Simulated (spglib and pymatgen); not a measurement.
The cell below is in an arbitrary setting: basis, origin, orientation and order of atoms are not standard.

```xyz
5
Lattice="2.1166 2.1166 -5.8334 0.0000 0.0000 11.6668 2.1166 -2.1166 5.8334" Properties=species:S:1:pos:R:3 pbc="T T T"
As     2.9997     0.1653    -0.3046
As     2.9997     0.1653     3.0354
Ba     2.9997     0.1653     7.1988
Cu     0.8831     0.1653     4.2821
Cu     0.8831     0.1653    10.1155
```

Task: Find the space group, the conventional cell and the occupied Wyckoff positions.

Result: Tetragonal, point group 4/mmm, Pearson symbol tI10; the primitive cell holds 5 atoms. Sites, in one of the equivalent choices of origin:

Space group I4/mmm (No. 139); a = b = 4.2332 Å, c = 11.6668 Å, α = β = γ = 90.00°

```
atom  site  symmetry       x       y       z
----  ----  --------  ------  ------  ------
Ba      2a     4/mmm  0.0000  0.0000  0.0000
Cu      4d      -4m2  0.0000  0.5000  0.2500
As      4e       4mm  0.0000  0.0000  0.3569
```

Structure: Materials Project mp-9247, relaxed with DFT. By spglib and pymatgen, symprec 0.01 Å.
